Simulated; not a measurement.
## Optical spectrum of SnPHO3 (Cc) with electron-hole interaction

Wanted: the optical gap of SnPHO3 (Cc), as against its quasiparticle gap.

Calculated with an electronic-structure code; G0W0 and the Bethe-Salpeter equation on PBE, plane waves, PAW.

### 1. The starting structure

Symmetry: Cc, No. 9, monoclinic system. Conventional cell: a = 7.076 Å, b = 12.347 Å, c = 4.682 Å, α = 90.00°, β = 120.93°, γ = 90.00°. Nearest to Sn lie 3 O at 2.17 to 2.24 Å. H has 1 P at 1.41 Å nearest. P has 1 H at 1.41 Å and 3 O at 1.54 to 1.55 Å nearest. Nearest to O lie 1 P at 1.54 Å and 1 Sn at 2.24 Å. O has 1 P at 1.54 Å and 1 Sn at 2.17 Å nearest. Nearest to O lie 1 P at 1.55 Å and 1 Sn at 2.19 Å. Farther neighbours and most contacts between anions are not listed.

Geometry: measured cell, ions relaxed with PBE. The runs that relaxed it are not among those shown.

### 2. G0W0 for the gap opening

G0W0 replaces the xc potential by the self-energy, built once from these orbitals. Only a window of levels is corrected, while the sums run over the empty bands that the input names. This step takes PAW set soft_1 files.

This step: G0W0 on PBE, plane waves, PAW; PAW set soft_1.

File input.yaml:

```yaml
crystal:
  lattice:
    - [3.53785, -6.1734, 0.0]
    - [3.53785, 6.1734, 0.0]
    - [-2.4064519505, 0.0, 4.0161146174]
  atoms:
    - { symbol: Sn, position: [0.0346348397, 0.7576168482, 0.9413116492] }
    - { symbol: Sn, position: [0.7576168482, 0.0346348397, 0.4413116492] }
    - { symbol: H, position: [0.4125363365, 0.3019608886, 0.896928282] }
    - { symbol: H, position: [0.3019608886, 0.4125363365, 0.396928282] }
    - { symbol: P, position: [0.6386177545, 0.3656956079, 0.108934328] }
    - { symbol: P, position: [0.3656956079, 0.6386177545, 0.608934328] }
    - { symbol: O, position: [0.762687513, 0.6070401173, 0.4190579079] }
    - { symbol: O, position: [0.6070401173, 0.762687513, 0.9190579079] }
    - { symbol: O, position: [0.5656347291, 0.1431609431, 0.173991049] }
    - { symbol: O, position: [0.1431609431, 0.5656347291, 0.673991049] }
    - { symbol: O, position: [0.7922713772, 0.3988630448, 0.916646784] }
    - { symbol: O, position: [0.3988630448, 0.7922713772, 0.416646784] }
kpoints:
  mp_grid: { grid: [2, 2, 4] }
hamiltonian:
  xc: pbe
  pseudopotentials: { kind: paw, paw: { folder: soft_1 } }
scf:
  occupations: { method: fixed }
gw:
  n_empty_bands: 806
  ecut_chi: 160.0
  qp_bands: [v4, c4]
  qp_kpoints: band_edges
  screening: { model: contour_deformation }
```

Launch:

```console
> dft run input.yaml --threads 2 --pin off --max-ram 92160MiB --backend cuda --events-out ev --progress --plain --runs-dir out --devices 1 --max-vram 13GiB
```

Numbers of over 12 decimals in the logs are rounded to 6 here.

Log:

```text
GPUs: using 1 of 1 available (devices: 1).
Engine: dft, x86_64-unknown-linux-gnu
Pseudopotentials: kind: paw
Pseudopotential: Sn, paw, valence charge 14, recommended cutoff 420 eV (normal), soft_1/Sn.paw
Pseudopotential: H, paw, valence charge 1, recommended cutoff 420 eV (normal), soft_1/H.paw
Pseudopotential: P, paw, valence charge 5, recommended cutoff 420 eV (normal), soft_1/P.paw
Pseudopotential: O, paw, valence charge 6, recommended cutoff 420 eV (normal), soft_1/O.paw
Functional definition: PBE
  parameter kappa = 0.804
  parameter beta = 0.066725
  exchange = pbe_x(kappa = kappa, mu = beta*pi^2/3)
  correlation = pbe_c(beta = beta)
device memory: the entry about to start is reckoned to put 2.1 GiB on a device that reports 53.4 GiB free (of which the cap on the GPU budget leaves the run 13.0 GiB)
GPU FFT provider: cuFFT
GPU libraries: cuBLAS 13.8.2, cuFFT 12.4.0, cuSOLVER 12.3.4
Crystal: 12 atoms, lattice volume = 175.428 Å³
Basis set: ecut = 420 eV, 3423 PW (Γ)
Bands: 50, of which v1, the nominal top of the filled ones, is band 38 counted from 1 (37 counted from 0)
Symmetry: 2 space group operations
Space group: Cc (ITA 9), of the structure as read, at distance tolerance 5.6e-5 Å
k-points: 9 of 16 (time reversal used)
Non-local potential: Sn, projectors of the file, l = 0: 2, l = 1: 2, l = 2: 2, l = 3: 1
Non-local potential: H, projectors of the file, l = 0: 2, l = 1: 1
Non-local potential: P, projectors of the file, l = 0: 2, l = 1: 2, l = 2: 1
Non-local potential: O, projectors of the file, l = 0: 2, l = 1: 2, l = 2: 1
[...]
k-point 1: bands = [... 34 lower, 2.7632, 3.1447, 3.5445, 4.2663, 8.3206, 8.9760, 9.6202, 10.2104, ... 8 higher]
  k-point 2: bands = [... 34 lower, 3.1615, 3.1615, 3.7258, 3.7258, 8.1476, 8.1476, 10.0584, 10.0584, ... 8 higher]
  k-point 8: bands = [... 34 lower, 3.1697, 3.1697, 3.7717, 3.7717, 8.2024, 8.2024, 9.5552, 9.5552, ... 8 higher]
--- G₀W₀: contour deformation, 6 samples at zero and on the imaginary axis and 1 off it, 16 q-points, 806 empty bands' worth ---
  eigenvalues of the whole cell's RPA ε∞ on this k-mesh (on a slab, of 1 + 4πα/V) = 3.2676, 3.3901, 3.4362; static W/v taken at q = 0 is 0.296481
  gw.qp_kpoints: band_edges: 9 of 9 stored k-points solved, in 1 pass; an edge of the gap read off the rows below is read off those points alone
    ik  band        ε_KS         Σx   Σc(E_QP)       V_xc       Z   E_QP_lin       E_QP  E_QP is
     0    35      2.7989   -24.4958     4.0731   -19.1733  0.7575     1.5233     1.5496  root
     0    36      2.8935   -25.5053     4.5330   -19.7891  0.7483     1.6853     1.7103  root
     0    37      3.7145   -21.8878     2.7881   -17.8594  0.7762     2.4526     2.4743  root
     0    38      4.5514   -20.5090     1.8226   -17.5610  0.7885     3.4116     3.4260  root
     0    39      8.3251    -7.6778    -3.6323   -11.9599  0.8204     8.9794     8.9749  root
     0    40      9.5656    -9.4009    -3.7746   -13.9841  0.8047    10.3823    10.3742  root
     0    41      9.6377    -7.0314    -3.9532   -11.6809  0.8138    10.3403    10.3340  root
     0    42      9.8452    -8.6485    -3.8896   -13.3347  0.8047    10.6501    10.6417  root
[...]
8    39      8.2024    -7.5587    -3.4241   -11.5546  0.8196     8.7776     8.7742  root
     8    40      8.2024    -7.5587    -3.4241   -11.5546  0.8196     8.7776     8.7742  root
     8    41      9.5552    -8.3409    -3.8496   -12.9724  0.8103    10.3448    10.3371  root
     8    42      9.5552    -8.3409    -3.8496   -12.9724  0.8103    10.3448    10.3371  root
[key lines of the parts left out:]
SCF converged after 11 iterations
Free energy (F): -16999.564067 eV
Fermi energy:    4.551416 eV
```

Elapsed: 31 s, on 1 × NVIDIA H100 80GB HBM3 (shared by 6 runs) with 2 threads of AMD EPYC 7R13 (Zen 3), shared host; peak memory 2.3 GiB.

Numbers from this step:

| Quantity | Value |
| --- | --- |
| bands summed | 844 |
| RPA ε∞ on this mesh (eigenvalues) | 3.268, 3.390, 3.436 |
| plane waves in the screening matrix | 825 |
| q-points in the mesh | 16 |
| G0W0 gap on the mesh | 5.296 eV |
| k of the valence top | 0, 0, 0 |
| k of the conduction bottom | 0, 0, -0.5 |
| starting gap on the mesh | 3.596 eV |
| Z at the valence top | 0.7885 |
| Z at the conduction bottom | 0.8184 |
| least direct G0W0 gap on the computed points | 5.549 eV |

The gap on the mesh goes from 3.60 eV to 5.30 eV, a correction of +1.70 eV. Between the two edge states, bare exchange in place of the xc potential would open the gap by 6.96 eV, and correlation takes back 5.26 eV.

The least gap on the mesh changes by +1.700 eV and the levels at the start's least direct gap part by 1.775 eV; the latter is taken as a rigid shift (scissors) of the empty bands in the next step.

### 3. The Bethe-Salpeter equation

Optical absorption needs the electron-hole interaction, solved here in a basis of vertical transitions on the mesh. The screening is rebuilt for this mesh, statically, with 285 empty bands and 150 eV, which need not match the G0W0 run that gave the shift.

This step: Bethe-Salpeter equation with static RPA screening on PBE, plane waves, PAW; PAW set soft_1.

input.yaml, as its differences from that of step 2:

```diff
@@ -19,3 +19,3 @@
 kpoints:
-  mp_grid: { grid: [2, 2, 4] }
+  mp_grid: { grid: [4, 4, 4] }
 hamiltonian:
@@ -26,6 +26,14 @@
 gw:
-  n_empty_bands: 806
-  ecut_chi: 160.0
-  qp_bands: [v4, c4]
-  qp_kpoints: band_edges
-  screening: { model: contour_deformation }
+  n_empty_bands: 285
+  ecut_chi: 150
+  qp_bands: [v1, c1]
+  qp_kpoints: []
+  bse:
+    transition_bands: [v14, c8]
+    qp_source: scissors
+    spin: both
+    broadening: 0.15
+    e_max: 12
+    de: 0.1
+    n_excitons: 12
+    scissors: 1.775
```

Log:

```text
GPUs: using 1 of 1 available (devices: 1).
[...]
GPU FFT provider: cuFFT
GPU libraries: cuBLAS 13.8.2, cuFFT 12.4.0, cuSOLVER 12.3.4
Crystal: 12 atoms, lattice volume = 175.428 Å³
Basis set: ecut = 420 eV, 3423 PW (Γ)
Bands: 50, of which v1, the nominal top of the filled ones, is band 38 counted from 1 (37 counted from 0)
[... 1 set-up line left out ...]
[...]
k-points: 24 of 64 (time reversal used)
[...]
GPU buffer pool allocated for 73728 grid points (all kernels)
[...]
SCF iter   1: F=—  HF=-17002.349933 eV  |F-HF|=—  |Δ(HF+E_count)|=         —  Δρ=7.79e-2  dr2=9.50e0  ethr=3.10e-3  ⟨swp⟩=5.0  Hψ=4800  notcnv=0  defer=203
[...]
SCF iter  11: F=-16999.569346 eV  HF=-16999.569346 eV  |F-HF|=7.22e-9  |Δ(HF+E_count)|=   2.80e-8  Δρ=2.30e-6  dr2=9.56e-9  ethr=1.32e-10  ⟨swp⟩=14.8  Hψ=5716  notcnv=0
SCF 1 converged in 11 iterations: F = -16999.569346 eV  dr2 = 9.56e-9
[...]
NSCF: frozen V_eff on 24 k-points, pencils in batches of 32, up to order 200
[...]
NSCF: frozen V_eff on 24 k-points
G₀W₀ screening: q 1/24
[... further progress lines ...]
BSE kernel: spin channel 1/2
BSE solve: spin channel 1/2
BSE kernel: spin channel 2/2
BSE solve: spin channel 2/2
[...]
SCF converged after 11 iterations
Free energy (F): -16999.569346 eV
[...]
Internal energy: -16999.569346 eV  (E = F + TS)
E sigma→0 (E₀):  -16999.569346 eV
Fermi energy:    4.550727 eV
[...]
--- Band table (eV; the first three rows and the last of 24) ---
  k-point 0: bands = [... 34 lower, 2.7981, 2.8928, 3.7138, 4.5507, 8.3248, 9.5651, 9.6374, 9.8447, ... 8 higher]
  k-point 1: bands = [... 34 lower, 2.7620, 3.1437, 3.5438, 4.2656, 8.3203, 8.9755, 9.6198, 10.2099, ... 8 higher]
  k-point 2: bands = [... 34 lower, 3.1603, 3.1603, 3.7250, 3.7250, 8.1471, 8.1471, 10.0580, 10.0580, ... 8 higher]
  k-point 23: bands = [... 34 lower, 3.1685, 3.1685, 3.7710, 3.7710, 8.2019, 8.2019, 9.5548, 9.5548, ... 8 higher]
--- G₀W₀: static screening alone, 64 q-points, 285 empty bands' worth ---
[...]
bands read: the sum over 323 bands ends inside a degenerate multiplet in 3 slots, whose members it reads at an even weight; the widest, k=2: bands 323 to 324 (counted from 1) at 1/2 each
  no quasiparticle row is asked (gw.qp_kpoints: []): no self-energy is formed
--- BSE, the full Hamiltonian: transition bands 25..46 (1-based), QP source scissors Δ = 1.7750 eV, η = 0.1500 eV ---
  direct gap over the transition bands E_g = 5.5491 eV
  independent-particle ε₂ (isotropic): the first peak in photon energy that reaches 0.5 of the largest value on the photon grid stands at 6.3000 eV
  singlet: D = 7168 transitions (at most N_k N_v N_c = 64·14·8), matrices of 411.04 MB by symmetry, their asymmetry as assembled 6.94e-18
    solver: dense (7168 poles)
    ε₂ (isotropic): the first peak in photon energy that reaches 0.5 of the largest value on the photon grid stands at 5.2000 eV
    lowest excitons Ω (binding E_g − Ω): Ω1 = 4.8491 eV (0.7000 eV) Ω2 = 5.0022 eV (0.5469 eV) Ω3 = 5.1355 eV (0.4136 eV)
  triplet (exchange-off; dark — its exciton energies are the physical product): D = 7168 transitions (at most N_k N_v N_c = 64·14·8), matrices of 411.04 MB by symmetry, their asymmetry as assembled 6.98e-18
    solver: dense (7168 poles)
[...]
```

It took 1.9 min on 1 × NVIDIA H100 80GB HBM3 (shared by 6 runs) with 2 threads; peak memory 3.1 GiB.

bse_excitons_triplet.tsv:

```text
# bse excitons: channel = triplet (dark — its exciton energies are the physical product), n_excitons = 12 (ranked ascending in energy_ev)
# transition_bands = [25, 46] (1-based inclusive; [v14, c8]), kernel dimension D = 7168 (at most N_k N_v N_c = 64 x 14 x 8), memory of the matrices that symmetry leaves = 411041792 bytes
# qp_source = scissors, shift_ev = 1.775000
# broadening_ev = 0.150000
# hamiltonian = full (excitation and de-excitation coupled)
# exchange_cutoff = none
# solver = dense
# direct_gap_ev = 5.549060
# matrix_asymmetry = 6.975679e-18
# rank	energy_ev	weight_ang2	binding_ev
1	4.067506	1.546762e0	1.481554
2	4.151253	3.056607e1	1.397807
3	4.500145	2.807237e1	1.048915
4	4.666536	8.066960e-1	0.882524
5	4.940962	1.891105e-1	0.608098
6	5.060559	2.688277e1	0.488501
7	5.152474	2.688581e-1	0.396586
8	5.242516	7.712573e-2	0.306544
9	5.275046	2.969665e-1	0.274014
10	5.293838	2.050455e-2	0.255222
11	5.305869	5.452076e-2	0.243191
12	5.334719	2.789191e0	0.214341
```

This step gave:

```yaml
rpa_eps_infinity_on_this_mesh_eigenvalues: 3.251, 3.355, 3.412
lowest_singlet_exciton: 4.849 eV
binding_of_the_lowest_state_below_the_direct_gap: 0.7000 eV
first_strong_exciton_over_a_fiftieth_of_the_strongest_listed: 4.849 eV
direct_gap_of_the_transition_levels: 5.549 eV
transitions_in_the_window: 7168
lowest_triplet_exciton: 4.068 eV
triplet_binding: 1.482 eV
```

The binding is 1.3 times the screened Coulomb term of one mesh cell (0.55 eV), so it is not shown settled.

The lowest singlet stands at 4.849 eV, 0.700 eV under the least direct gap on its mesh.

Singlet. Exciton lines, with heights relative to the strongest:

| position (eV) | label | weight, relative |
| --- | --- | --- |
| 4.849 | binding 0.700 eV | 61 |
| 5.002 | binding 0.547 eV | 28 |
| 5.135 | binding 0.414 eV | 36 |
| 5.178 | binding 0.371 eV | 100 |
| 5.235 | binding 0.314 eV | 24 |
| 5.245 | binding 0.304 eV | 1.1 |
| 5.287 | binding 0.262 eV | 0.0 |
| 5.308 | binding 0.241 eV | 2.0 |
| 5.337 | binding 0.212 eV | 5.2 |
| 5.361 | binding 0.188 eV | 0.7 |
| 5.376 | binding 0.173 eV | 11 |
| 5.394 | binding 0.155 eV | 6.6 |

Labels count from the least direct gap. A state built on deeper or higher bands can be bound though it lies near or above that gap.

The ε₂ has structure finer than the step of the table below, so its rows give means over 0.5 eV, whole bins alone (the curve runs from 0 to 12 eV). Peaks (eV: height): BSE xx 5.70: 5.64; BSE yy 4.90: 7.28; BSE zz 5.20: 8.19; no interaction, no local fields xx 7.60: 5.68; no interaction, no local fields yy 6.20: 4.35, 9.00: 3.59.

Lorentzian half-width 0.15 eV; transition window only. Limits: finite bands, cutoff and mesh; no spin-orbit coupling; exciton not shown settled in the k mesh. The ε₂ by photon energy; means over each step:

| photon energy (eV) | BSE xx | BSE yy | BSE zz | no interaction, no local fields xx | no interaction, no local fields yy | no interaction, no local fields zz |
| --- | --- | --- | --- | --- | --- | --- |
| 0.5 | 0.00605 | 0.00741 | 0.00625 | 0.00360 | 0.00392 | 0.00355 |
| 1.0 | 0.0126 | 0.0156 | 0.0131 | 0.00741 | 0.00809 | 0.00731 |
| 1.5 | 0.0203 | 0.0255 | 0.0212 | 0.0116 | 0.0128 | 0.0115 |
| 2.0 | 0.0301 | 0.0389 | 0.0317 | 0.0166 | 0.0184 | 0.0165 |
| 2.5 | 0.0436 | 0.0587 | 0.0466 | 0.0228 | 0.0255 | 0.0227 |
| 3.0 | 0.0640 | 0.0922 | 0.0700 | 0.0308 | 0.0352 | 0.0309 |
| 3.5 | 0.0987 | 0.160 | 0.112 | 0.0420 | 0.0493 | 0.0426 |
| 4.0 | 0.169 | 0.355 | 0.208 | 0.0587 | 0.0722 | 0.0606 |
| 4.5 | 0.380 | 1.79 | 0.558 | 0.0864 | 0.116 | 0.0920 |
| 5.0 | 2.01 | 6.18 | 4.08 | 0.140 | 0.231 | 0.159 |
| 5.5 | 4.94 | 3.30 | 4.26 | 0.290 | 0.875 | 0.391 |
| 6.0 | 5.25 | 2.89 | 3.72 | 1.23 | 3.30 | 2.33 |
| 6.5 | 4.97 | 3.28 | 3.44 | 3.84 | 3.61 | 3.71 |
| 7.0 | 3.25 | 2.93 | 3.54 | 4.07 | 3.22 | 2.99 |
| 7.5 | 2.66 | 2.51 | 2.75 | 5.05 | 3.18 | 3.46 |
| 8.0 | 2.49 | 2.33 | 2.32 | 4.50 | 3.42 | 3.55 |
| 8.5 | 2.06 | 2.13 | 1.89 | 3.24 | 3.32 | 3.95 |
| 9.0 | 1.42 | 1.58 | 1.47 | 2.92 | 3.41 | 3.32 |
| 9.5 | 1.19 | 1.40 | 1.39 | 2.69 | 2.79 | 2.62 |
| 10.0 | 0.922 | 1.27 | 1.15 | 2.07 | 2.19 | 2.37 |
| 10.5 | 0.664 | 0.871 | 0.791 | 1.96 | 2.15 | 2.03 |
| 11.0 | 0.450 | 0.649 | 0.554 | 1.72 | 2.03 | 1.85 |
| 11.5 | 0.362 | 0.492 | 0.358 | 1.10 | 1.31 | 1.21 |

Lorentzian half-width 0.15 eV; transition window only. Table of ε₁ by photon energy:

| photon energy (eV) | BSE xx | BSE yy | BSE zz | no interaction, no local fields xx | no interaction, no local fields yy | no interaction, no local fields zz |
| --- | --- | --- | --- | --- | --- | --- |
| 0 | 2.63 | 2.74 | 2.61 | 2.46 | 2.50 | 2.42 |
| 1 | 2.67 | 2.79 | 2.65 | 2.48 | 2.52 | 2.45 |
| 2 | 2.81 | 2.96 | 2.80 | 2.56 | 2.61 | 2.52 |
| 3 | 3.10 | 3.36 | 3.11 | 2.71 | 2.78 | 2.68 |
| 4 | 3.78 | 4.49 | 3.89 | 3.00 | 3.11 | 2.96 |
| 5 | 6.47 | 2.98 | 7.72 | 3.59 | 3.92 | 3.59 |
| 6 | 2.53 | 1.57 | 1.91 | 5.52 | 5.08 | 5.99 |
| 7 | -0.570 | 0.753 | 0.312 | 3.35 | 2.07 | 2.64 |
| 8 | -0.285 | 0.393 | -0.123 | 0.396 | 1.53 | 1.73 |
| 9 | -0.620 | -0.279 | -0.218 | 0.127 | 0.337 | 0.0337 |
| 10 | -0.480 | -0.361 | -0.433 | -0.494 | -0.245 | -0.331 |
| 11 | -0.221 | -0.249 | -0.288 | -0.796 | -0.851 | -0.806 |
| 12 | 0.00802 | -0.126 | -0.0334 | -0.585 | -0.649 | -0.692 |

### 4. Summary of results

* direct gap of the transition levels: 5.549 eV
* lowest singlet exciton: 4.849 eV (not shown settled in the k mesh)
* binding of the lowest state below the direct gap: 0.700 eV (not shown settled in the k mesh)
* first strong exciton (over a fiftieth of the strongest listed): 4.849 eV (not shown settled in the k mesh)
* lowest triplet exciton: 4.068 eV (not shown settled in the k mesh)
* BSE settings: 4×4×4 mesh, bands v14 to c8, scissors 1.775 eV, screening to 150 eV, broadening 0.15 eV
* known limits: not at the basis limit; no spin-orbit coupling; coarse k mesh

What this shows: The lowest singlet lies at 4.849 eV, 0.700 eV below the direct gap of 5.549 eV and is bright. The lowest triplet lies 782 meV below the lowest singlet; electron-hole exchange lifts the singlet. Averaged over the axes and within the window, the tallest peak of ε₂ lies at 7.6 eV without the electron-hole interaction and at 5.2 eV with it (not always the same feature), and its height goes from 4.3 to 5.8; the share of the area under ε₂ that lies below the direct gap goes from 2 % (broadening alone) to 24 %. One cell of this mesh carries a screened Coulomb term of about 0.55 eV (Madelung constant of a cube times e² over ε∞ and the supercell's size, a rough estimate for this lattice), and the binding is 1.3 times that, so this mesh alone does not show it settled. A rigid shift treats all transitions alike. In the G0W0 table the openings from the upper filled bands to the empty bands at the same k run from +1.73 to +2.09 eV (median +1.93), where the shift is +1.77 eV, so peaks stand off by such differences. Screening is static and electronic alone, with no phonons, and the spectrum holds only transitions inside the band window. The 2×2×4 mesh is coarse for this cell (its supercell is 14 Å along the shortest edge). The RPA ε∞ on it, from the PBE start, is 3.27, 3.39 and 3.44; such meshes misread the long-range screening, most where the gap is narrow. The many-body steps are scalar-relativistic: spin-orbit coupling is not in them.

[Paths, hosts, dates, memory and timing lines, banners, echoed tables and standing remarks are left out of the program output.]

[Logs are printed without paths, hosts, clocks, repeated set-up lines and the standing remarks that a program may print on its own settings, such as how far it seeks lower states.]

[Runs of the session that timed out or met a known fault of the program may be left out.]

[Cells called generated may have been cut or substituted from an entry of the Crystallography Open Database or the Materials Project.]

[Hosts, paths, dates, database ids (printed as entryN), source tags and the programs' standing remarks are cut or masked in the printed files.]
